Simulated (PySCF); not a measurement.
Gas-phase reaction: 2 SiH3F + H2 ⇌ 2 SiH3 + 2 HF

Computed with PySCF and rigid-rotor harmonic-oscillator thermochemistry at 1 bar. The comparison is the NASA 1993 polynomial table, which mixes measured and estimated data. After a fit of one offset per element over all species, the range-separated, M06-2X, PBE0/def2-QZVP and CCSD(T)/def2-TZVPP enthalpies, where run, lie to one side of the table for SiH3F (+16 kJ/mol), SiH3 (-20 kJ/mol): a fault of the table's entry, another state or a shared error of the levels is possible; this was not checked at source. † marks an energy on the PBE0/def2-TZVP geometry and frequencies; other levels use their own. 6-31G* has spherical d functions here. Open shells (unrestricted): SiH3 (multiplicity 2); the rest are closed-shell singlets. For this reaction the table lies outside the span of B3LYP, CCSD(T), M06-2X, MP2, PBE0, r2SCAN, ωB97M-V, ωB97X-V in their largest bases here; which side is off was not settled. The table's entry may be an old estimate for SiH3F, SiH3 (not checked at source).

HF/6-31G* gives ΔH°(298 K) = 539.3 kJ.

Problem. What does LDA/def2-TZVP† give, and where does the table lie?

Solution. LDA/def2-TZVP†: 568.6 kJ. Table: 626.8 kJ.
